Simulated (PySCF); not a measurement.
Gas-phase reaction: 3 CH₂CHF + 3 C₃H₇ (n-propyl) ⇌ 3 F + 5 C₃H₆ (cyclic)

Energies from PySCF (xtb for GFN2), thermal terms from the rigid-rotor harmonic-oscillator model, ideal gas at 1 bar. † marks an energy on the PBE0/def2-TZVP geometry and frequencies; other levels use their own. MP2 freezes the core. 6-31G* has spherical d functions here. Open shells (unrestricted): C₃H₇ (n-propyl) (multiplicity 2), F (multiplicity 2, electronic degeneracy 6); the rest are closed-shell singlets. GFN2 has no spin-polarisation term. Spin-orbit splitting is ignored; it lowers the true energy and changes the entropy of F. No R ln 2 is added for the mirror-image form of C₃H₇ (n-propyl). MP2 isn't extrapolated to the basis-set limit; its ΔH°(298 K) is 549.6 kJ in def2-SVP and 602.5 kJ in def2-TZVPP. The harmonic model lacks anharmonicity and excited electronic states, which grow with temperature; levels with a mode under 35 cm⁻¹ are left out. Internal rotation in C₃H₇ (n-propyl) is treated as a harmonic vibration of one conformer, which makes the entropy rough. Warning, point group unlike the PBE0 one: C₃H₇ (n-propyl) (GFN2-xTB).

ΔH° and ΔS° at 298 K: BLYP/def2-TZVP† 747 kJ, 45 J/K; GFN2-xTB 304 kJ, 16 J/K; HF/6-31G* 423 kJ, 57 J/K; MP2/def2-SVP† 550 kJ, 45 J/K; MP2/def2-TZVPP† 602 kJ, 45 J/K; PBE/def2-SVP 693 kJ, 48 J/K.

### Question
With the heat capacities included, give log10 K (1 bar) at 500, 800, 1000, 1600, 2500 K from BLYP/def2-TZVP†, GFN2-xTB, HF/6-31G*, MP2/def2-SVP†, MP2/def2-TZVPP†, PBE/def2-SVP.

### Answer
```tsv
T (K)	BLYP/def2-TZVP†	GFN2-xTB	HF/6-31G*	MP2/def2-SVP†	MP2/def2-TZVPP†	PBE/def2-SVP
500	-75.9	-31.1	-41.3	-55.3	-60.8	-70.0
800	-46.9	-19.6	-25.1	-34.0	-37.4	-43.1
1000	-37.2	-15.8	-19.7	-26.9	-29.7	-34.1
1600	-22.8	-10.1	-11.6	-16.3	-18.0	-20.7
2500	-14.1	-6.7	-6.7	-9.9	-11.0	-12.6
```
